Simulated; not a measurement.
Pulling on the Si1–Si2 bond in H4Si2 (SMILES [SiH2]=[SiH2]) (multiplicity 1 held, fragments rigid). Energies count from the point at 2.159 Å.
Geometry at that point (charge 0, multiplicity 1):
```xyz
6

Si    -1.063    -0.034     0.183
Si     1.063     0.034    -0.183
H     -1.879     1.172    -0.074
H     -1.802    -1.286    -0.083
H      1.879    -1.172     0.074
H      1.802     1.286     0.083
```

R- and RO- levels are restricted; in cc, def2 and unpolarised 6-31G sets they are followed outwards from rest. Active spaces are followed from a long bond inwards. Curves can end on different states.

Cores are frozen in the correlated methods.

Codes used: unnamed code (Gaussian orbitals).

R-PBE/cc-pV(T+d)Z gives 3.718 eV for the energy at R = 6.908 Å.

Problem. How do the other levels lie against it? Give each less PBE: R-r2SCAN/cc-pV(T+d)Z, R-B3LYP/cc-pV(T+d)Z, R-wB97X-V/cc-pV(T+d)Z, R-MP2/cc-pV(T+d)Z, SC-NEVPT2 on CASSCF(4,4)/cc-pV(T+d)Z, FIC-MRCISD+Q on CASSCF(4,4)/cc-pV(T+d)Z.

Solution. R-r2SCAN/cc-pV(T+d)Z 0.167; R-B3LYP/cc-pV(T+d)Z -0.453; R-wB97X-V/cc-pV(T+d)Z -0.346; R-MP2/cc-pV(T+d)Z -0.230; SC-NEVPT2 on CASSCF(4,4)/cc-pV(T+d)Z -0.421; FIC-MRCISD+Q on CASSCF(4,4)/cc-pV(T+d)Z -0.470 eV. 1 of 6 lie above PBE; the widest gap is to FIC-MRCISD+Q on CASSCF(4,4)/cc-pV(T+d)Z.

Doubts at one or more of the structures used: a restricted determinant that unrestricted orbitals would lower (R-PBE/cc-pV(T+d)Z, R-r2SCAN/cc-pV(T+d)Z, R-B3LYP/cc-pV(T+d)Z, R-wB97X-V/cc-pV(T+d)Z, R-MP2/cc-pV(T+d)Z).

The program is a quantum-chemistry and plane-wave code.
